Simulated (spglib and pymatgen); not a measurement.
Simulated powder pattern, Fe Kα, λ = 1.93735 Å (kinematic, ideal powder, no thermal factors, no anomalous dispersion; the 14 strongest lines at most, above 1 %, up to 2θ = 90°):

```json
[
 {"2θ (°)": "14.33", "I/Imax (%)": "24"},
 {"2θ (°)": "21.62", "I/Imax (%)": "43"},
 {"2θ (°)": "26.03", "I/Imax (%)": "27"},
 {"2θ (°)": "36.36", "I/Imax (%)": "100"},
 {"2θ (°)": "37.91", "I/Imax (%)": "85"},
 {"2θ (°)": "48.35", "I/Imax (%)": "9.1"},
 {"2θ (°)": "49.47", "I/Imax (%)": "6.9"},
 {"2θ (°)": "53.54", "I/Imax (%)": "46"},
 {"2θ (°)": "59.50", "I/Imax (%)": "8.2"},
 {"2θ (°)": "64.40", "I/Imax (%)": "7.0"},
 {"2θ (°)": "67.47", "I/Imax (%)": "35"},
 {"2θ (°)": "68.48", "I/Imax (%)": "15"},
 {"2θ (°)": "73.06", "I/Imax (%)": "23"},
 {"2θ (°)": "81.04", "I/Imax (%)": "15"}
]
```

Task: Which structure gives this pattern?
(A) K2RbSmV2O8, P-3m1 (No. 164), a = b = 6.1020 Å, c = 7.9453 Å, α = β = 90.00°, γ = 120.00°
(B) K2RbLuV2O8, P-3m1 (No. 164), a = b = 5.9636 Å, c = 7.7689 Å, α = β = 90.00°, γ = 120.00°
(C) K2RbLaV2O8, P-3m1 (No. 164), a = b = 6.1908 Å, c = 7.9705 Å, α = β = 90.00°, γ = 120.00°
(D) K2RbHoV2O8, P-3m1 (No. 164), a = b = 6.0161 Å, c = 7.8132 Å, α = β = 90.00°, γ = 120.00°

Result: B, K2RbLuV2O8, P-3m1 (No. 164), a = b = 5.9636 Å, c = 7.7689 Å, α = β = 90.00°, γ = 120.00°

Other candidates: K2RbHoV2O8, DFT-relaxed, Materials Project mp-1211709; K2RbSmV2O8, DFT-relaxed, Materials Project mp-1211767; K2RbLaV2O8, DFT-relaxed, Materials Project mp-1211738.

Coordinates from mp-1211699 of the Materials Project (computed, not measured). (spglib and pymatgen; tolerance 0.01 Å.)
